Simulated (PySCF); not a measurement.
C2H3ClO2Si, SMILES Cl[SiH]1OC=CO1. Atoms are numbered in the order given.

```xyz
9

Cl     2.0116    -0.4505     0.0000
Si     0.2893     0.6557     0.0000
O     -0.7458     0.2065     1.2459
C     -1.8214    -0.4309     0.6697
C     -1.8214    -0.4309    -0.6697
O     -0.7458     0.2065    -1.2459
H      0.6520     2.0825     0.0000
H     -2.5549    -0.8684     1.3448
H     -2.5549    -0.8684    -1.3448
```

The structure is a stationary point at PBE0-D3(BJ)/def2-SVP. The structure was generated by enumeration, and PubChem lists no compound with its InChIKey, so it may never have been made.

Computed with PySCF with TDA-PBE/def2-SVPD.

Vertical excitations. The molecule is in vacuum. State labels are in the subgroup Cs.

| state | symmetry | energy (eV) | λ (nm) | f | main pairs |
|---|---|---|---|---|---|
| S1 | A" | 4.70 | 264 | 0.000 | HOMO→LUMO 100 % |
| S2 | A' | 5.11 | 243 | 0.037 | HOMO→LUMO+1 98 % |
| S3 | A' | 5.45 | 227 | 0.002 | HOMO→LUMO+3 99 % |
| S4 | A' | 5.95 | 208 | 0.025 | HOMO→LUMO+4 99 % |
| S5 | A' | 6.26 | 198 | 0.015 | HOMO→LUMO+5 100 % |
| S6 | A" | 6.60 | 188 | 0.044 | HOMO→LUMO+6 57 %, HOMO→LUMO+2 35 % |
| S7 | A" | 6.70 | 185 | 0.074 | HOMO→LUMO+2 45 %, HOMO→LUMO+6 43 % |
| S8 | A' | 6.92 | 179 | 0.005 | HOMO→LUMO+7 99 % |
| S9 | A' | 7.18 | 173 | 0.004 | HOMO→LUMO+8 97 % |
| S10 | A" | 7.42 | 167 | 0.012 | HOMO→LUMO+9 95 % |
| T1 | A" | 4.11 | 302 | 0 | HOMO→LUMO+2 98 % |
| T2 | A" | 4.58 | 270 | 0 | HOMO→LUMO 100 % |
| T3 | A' | 4.85 | 256 | 0 | HOMO→LUMO+1 99 % |
| T4 | A' | 5.32 | 233 | 0 | HOMO→LUMO+3 99 % |
Triplets are in the Tamm–Dancoff approximation.
